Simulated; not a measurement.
Input and output of a self-consistent single point for MnS (Fm-3m, 4 atoms in the cell) (unnamed code).

Computed with PBE (plane waves, PAW; the unnamed code).

```yaml
crystal:
  lattice:
    - [5.22000, 2.61000, 2.61000]
    - [2.61000, 5.22000, 2.61000]
    - [2.61000, 2.61000, 5.22000]
  atoms:
    - { symbol: Mn, position: [0.00000, 0.00000, 0.00000], spin: 5.0 }
    - { symbol: Mn, position: [0.50000, 0.50000, 0.50000], spin: -5.0 }
    - { symbol: S, position: [0.25000, 0.25000, 0.25000] }
    - { symbol: S, position: [0.75000, 0.75000, 0.75000] }
```
(The spins are starting values, not results.)

Reference input (self-consistent single point, DFT, PBE, plane waves, default PAW files): kpoints.mp_grid.grid = 4 4 4; hamiltonian.xc = pbe; hamiltonian.pseudopotentials = {kind: paw} (the program's default PAW files); magnetization.spin_polarized = true; scf.occupations.method = fermi_dirac; scf.occupations.width = 0.02 eV. This run's input differs from it in these lines:

Input for the unnamed code:
```diff
@@ -13,3 +13,3 @@
   mp_grid:
-    grid: [4, 4, 4]
+    grid: [6, 6, 6]
 hamiltonian:
```

Output, abridged:

```
SCF iter   1: F=—  HF=-9603.746055 eV  |F-HF|=—  |Δ(HF+E_count)|=         —  Δρ=4.46e-2 (↑4.46e-2 ↓4.46e-2)  dr2=4.22e0  dr2_m=9.84e-2  M=0.000 μB ∫|m|=8.948 μB  β_m=0.30  ethr=3.10e-3  ⟨swp⟩=4.1  Hψ=7654  notcnv=0
Mixer restart at iter 1: flushing history
all-band conjugate gradients solve this SCF's bands
preconditioner: auto → Resta (q_TF=auto, 2.499 Å⁻¹)
   [... lines left out ...]
SCF iter   9: F=—  HF=-9603.909817 eV  |F-HF|=—  |Δ(HF+E_count)|=   2.07e-7  Δρ=2.90e-6 (↑2.90e-6 ↓2.76e-6)  dr2=1.34e-8  dr2_m=2.56e-10  M=0.000 μB ∫|m|=8.931 μB  β_m=0.87  ethr=2.44e-9  ⟨swp⟩=2.1  Hψ=2983  notcnv=0  defer=304
SCF iter  10: F=-9603.909817 eV  HF=-9603.909817 eV  |F-HF|=1.95e-10  |Δ(HF+E_count)|=   2.99e-8  Δρ=7.12e-7 (↑7.12e-7 ↓6.45e-7)  dr2=1.45e-9  dr2_m=2.86e-11  M=0.000 μB ∫|m|=8.931 μB  ethr=3.19e-11  ⟨swp⟩=7.5  Hψ=9309  notcnv=0
SCF 1 converged in 10 iterations: F = -9603.909817 eV  dr2 = 1.45e-9
Magnetization: 0.0000 μB (21.0000 up, 21.0000 down)
Absolute magnetization: 8.9334 μB (∫|ρ↑−ρ↓|, with the PAW one-centre terms)
Spin contamination: 4.6809 ħ² per cell (⟨S²⟩ above its minimum at these occupations)
Per-site moments (μB) at R_I (Å): [(4.167980845805505, 1.076625), (-4.16798163377952, 1.0766249999999997), (7.980750982837304e-7, 1.076625), (7.98075098243538e-7, 1.0766249999999997)]
Free energy (F): -9603.909817 eV
Internal energy: -9603.909817 eV  (E = F + TS)
E sigma→0 (E₀):  -9603.909817 eV
Fermi energy:    10.216151 eV
--- Forces (eV/Å), atoms counted from 1 ---
  atom   1  Mn    -0.00000000     0.00000000    -0.00000000
  atom   2  Mn     0.00000000     0.00000000    -0.00000000
  atom   3  S     -0.00000078    -0.00000078    -0.00000078
  atom   4  S      0.00000078     0.00000078     0.00000078
--- Stress (GPa, compression-positive) ---
       -3.550953      -0.240357      -0.240357
       -0.240357      -3.550953      -0.240357
       -0.240357      -0.240357      -3.550953
  P = ⅓ Tr σ = -3.5510 GPa (-35.510 kbar)
  The stress holds the Pulay correction. Without it, at fixed plane waves, as pw.x and ABINIT print it: P = -3.5890 GPa
```

The run converged in 10 iterations. Against the reference run the free energy goes down by 9.9 meV/atom, the pressure goes from -3.35 to -3.55 GPa and the gap on the mesh hardly changes (0.888 to 0.892 eV).

The starting cell has typed, rounded lattice constants, without a prior relaxation at this level. The magnetic order is the one reached from the typed start; others were not searched systematically. With a pressure of about -4 GPa the cell is away from its equilibrium volume at this level. The unnamed code's pressure includes its estimate of the finite-basis (Pulay) stress.
